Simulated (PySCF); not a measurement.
Gas-phase reaction: SO + F = SF + O

Computed with PySCF and rigid-rotor harmonic-oscillator thermochemistry at 1 bar. The comparison is the NASA 1993 polynomial table, which mixes measured and estimated data. † marks an energy on the PBE0/def2-TZVP geometry and frequencies. Open shells (unrestricted): SO (multiplicity 3), F (multiplicity 2), SF (multiplicity 2), O (multiplicity 3). Spin-orbit splitting is ignored; it lowers the true energy and changes the entropy of F, SF, O. The table's entry may be an old estimate for SO, SF (not checked at source).

PBE0/def2-SVP† gives ΔH°(298 K) = 160.4 kJ.

**Question.** What does r2SCAN/def2-TZVP† give, and where does the table lie?

**Answer.** r2SCAN/def2-TZVP†: 189.9 kJ. Table: 177.8 kJ.
